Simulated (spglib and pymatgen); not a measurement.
Space group P2₁/c (No. 14); a = 5.8331 Å, b = 5.8909 Å, c = 10.0928 Å, α = 90.00°, β = 124.87°, γ = 90.00°

| atom | site | symmetry | x | y | z |
|---|---|---|---|---|---|
| Sr | 4e | 1 | 0.2406 | 0.5364 | 0.2492 |
| Tb | 2d | -1 | 0.5000 | 0.0000 | 0.5000 |
| Ir | 2a | -1 | 0.0000 | 0.0000 | 0.0000 |
| O | 4e | 1 | 0.2322 | 0.3003 | 0.4618 |
| O | 4e | 1 | 0.8438 | 0.2714 | 0.0403 |
| O | 4e | 1 | 0.6921 | 0.4814 | 0.2658 |

Question: Which lines does a powder of this crystal give with Ag Kα radiation (λ = 0.560885 Å)?

Answer: Simulated powder pattern, Ag Kα, λ = 0.560885 Å (kinematic, ideal powder, no thermal factors, no anomalous dispersion; the 30 strongest lines at most, above 1 %, up to 2θ = 30°):

| 2θ (°) | I/Imax (%) | hkl |
|---|---|---|
| 7.76 | 40 | (-1 1 1) |
| 7.77 | 19 | (002) |
| 10.93 | 49 | (020) |
| 10.96 | 100 | (111) |
| 11.02 | 99 | (-1 1 3) |
| 11.04 | 49 | (-2 0 2) |
| 15.55 | 56 | (-2 2 2) |
| 15.57 | 30 | (004) |
| 17.33 | 7.9 | (-1 3 1) |
| 19.00 | 21 | (131) |
| 19.04 | 22 | (-1 3 3) |
| 19.06 | 14 | (202) |
| 19.06 | 25 | (024) |
| 19.09 | 25 | (-3 1 1) |
| 19.20 | 39 | (-3 1 5)+(-2 0 6) |
| 21.96 | 8.5 | (040) |
| 22.02 | 19 | (222) |
| 22.14 | 19 | (-2 2 6) |
| 22.18 | 9.3 | (-4 0 4) |
| 24.63 | 9.2 | (-2 4 2) |
| 24.67 | 10 | (-3 3 1) |
| 24.69 | 11 | (115) |
| 24.75 | 9.8 | (-3 3 5) |
| 24.77 | 12 | (-1 1 7) |
| 24.78 | 10 | (-4 2 4) |
| 27.03 | 8.3 | (044) |
| 29.31 | 6.8 | (420) |
| 29.40 | 7.2 | (-5 1 3) |
| 29.50 | 13 | (-3 1 9)+(-4 2 8) |
| 29.52 | 7.1 | (-5 1 7) |

The structure is the DFT-relaxed one (GGA, GGA+U or r2SCAN) of Materials Project entry mp-6362. Analysis: spglib and pymatgen, 0.01 Å.
